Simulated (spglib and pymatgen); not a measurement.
Space group Pnma (No. 62); a = 7.298 Å, b = 4.576 Å, c = 7.426 Å, α = 90.00°, β = 90.00°, γ = 90.00°

```tsv
atom	site	symmetry	x	y	z
Ho	4c	.m.	0.0234	0.7500	0.2872
Co	4c	.m.	0.1570	0.2500	0.0658
Sn	4c	.m.	0.2902	0.2500	0.3970
```

Question: List all atoms of the conventional cell.

Answer: 12 atoms, in fractional coordinates:

```tsv
atom	x	y	z
Ho	0.0234	0.7500	0.2872
Ho	0.4766	0.2500	0.7872
Ho	0.5234	0.7500	0.2128
Ho	0.9766	0.2500	0.7128
Co	0.1570	0.2500	0.0658
Co	0.3430	0.7500	0.5658
Co	0.6570	0.2500	0.4342
Co	0.8430	0.7500	0.9342
Sn	0.2098	0.7500	0.8970
Sn	0.2902	0.2500	0.3970
Sn	0.7098	0.7500	0.6030
Sn	0.7902	0.2500	0.1030
```

Coordinates from mp-5601 of the Materials Project (computed, not measured). Analysis: spglib and pymatgen, 0.01 Å.
